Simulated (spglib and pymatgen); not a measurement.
```cif
data_O12Ti4Tl8
_chemical_formula_sum 'Ti4 Tl8 O12'
_space_group_name_H-M_alt 'Pnma'
_space_group_IT_number 62
_space_group_name_Hall '-P 2ac 2n'
_cell_length_a 12.57036
_cell_length_b 3.82187
_cell_length_c 9.74164
_cell_angle_alpha 90.000
_cell_angle_beta 90.000
_cell_angle_gamma 90.000
loop_
_space_group_symop_operation_xyz
  'x, y, z'
  '-x, -y, -z'
  '-x+1/2, -y, z+1/2'
  'x+1/2, y, -z+1/2'
  'x+1/2, -y+1/2, -z+1/2'
  '-x+1/2, y+1/2, z+1/2'
  '-x, y+1/2, -z'
  'x, -y+1/2, z'
loop_
_atom_site_label
_atom_site_type_symbol
_atom_site_symmetry_multiplicity
_atom_site_Wyckoff_symbol
_atom_site_fract_x
_atom_site_fract_y
_atom_site_fract_z
_atom_site_occupancy
Ti1 Ti 4 c 0.09671 0.25000 0.53105 1
Tl1 Tl 4 c 0.15381 0.75000 0.23411 1
Tl2 Tl 4 c 0.39729 0.25000 0.35839 1
O1 O 4 c 0.44249 0.25000 0.02774 1
O2 O 4 c 0.19763 0.25000 0.40057 1
O3 O 4 c 0.15367 0.25000 0.70255 1
```

Question: Do the factor-group analysis of the Γ-point phonons.

Answer: Point group mmm, 24 atoms in the primitive cell, 72 modes. Γ = 12Ag + 6B1g + 12B2g + 6B3g + 6Au + 12B1u + 6B2u + 12B3u. Acoustic: B1u + B2u + B3u. IR active: 11B1u + 5B2u + 11B3u. Raman active: 12Ag + 6B1g + 12B2g + 6B3g. Silent: 6Au. (Labels as in phonopy's character tables, standard setting.)

Coordinates from mp-17986 of the Materials Project (computed, not measured). Worked out with spglib and pymatgen to 0.01 Å.
